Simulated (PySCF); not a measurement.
Gas-phase reaction: In(CH₃)₃ + (CH₃)₃N + 3 CH₄ = In(CH₃)₃.NH₃ + 3 C₂H₆

Computed with PySCF and rigid-rotor harmonic-oscillator thermochemistry at 1 bar. † marks an energy on the PBE0/def2-TZVP geometry and frequencies. CCSD(T) freezes the core. All species are closed-shell singlets. B3LYP is the form with VWN-RPA correlation. In: scalar-relativistic def2 core potential, no spin-orbit coupling. Adducts (In(CH₃)₃.NH₃) have no counterpoise correction, and HF, PBE, BLYP, B3LYP and PBE0 lack dispersion. Methyl groups turn as free rotors in In(CH₃)₃. In(CH₃)₃.NH₃: computed as isolated molecules; such fragments, hydroxides, amides, oligomers or adducts are transient or little studied in the gas. CCSD(T) isn't extrapolated to the basis-set limit. The harmonic model lacks anharmonicity and excited electronic states, which grow with temperature; levels with a mode under 35 cm⁻¹ are left out. Internal rotation in (CH₃)₃N, C₂H₆ is treated as a harmonic vibration of one conformer, which makes the entropy rough. Soft modes under 120 cm⁻¹ make the harmonic entropy rough for In(CH₃)₃, In(CH₃)₃.NH₃.

ΔH° and ΔS° at 298 K: B3LYP/def2-TZVP† -89 kJ, -77 J/K; BLYP/def2-TZVP† -79 kJ, -77 J/K; CCSD(T)/def2-SVP† -114 kJ, -77 J/K; HF/def2-TZVP† -95 kJ, -77 J/K; M06-2X/def2-TZVP† -104 kJ, -77 J/K.

Question: With the heat capacities included, give log10 K (1 bar) at 500, 600, 1600, 1800, 2500 K from B3LYP/def2-TZVP†, BLYP/def2-TZVP†, CCSD(T)/def2-SVP†, HF/def2-TZVP†, M06-2X/def2-TZVP†.

Answer: 
| T (K) | B3LYP/def2-TZVP† | BLYP/def2-TZVP† | CCSD(T)/def2-SVP† | HF/def2-TZVP† | M06-2X/def2-TZVP† |
|---|---|---|---|---|---|
| 500 | 5.4 | 4.4 | 8.0 | 6.0 | 7.0 |
| 600 | 4.0 | 3.1 | 6.1 | 4.5 | 5.3 |
| 1600 | 0.0 | -0.3 | 0.8 | 0.2 | 0.5 |
| 1800 | -0.2 | -0.5 | 0.5 | 0.0 | 0.2 |
| 2500 | -0.6 | -0.8 | 0.0 | -0.4 | -0.2 |
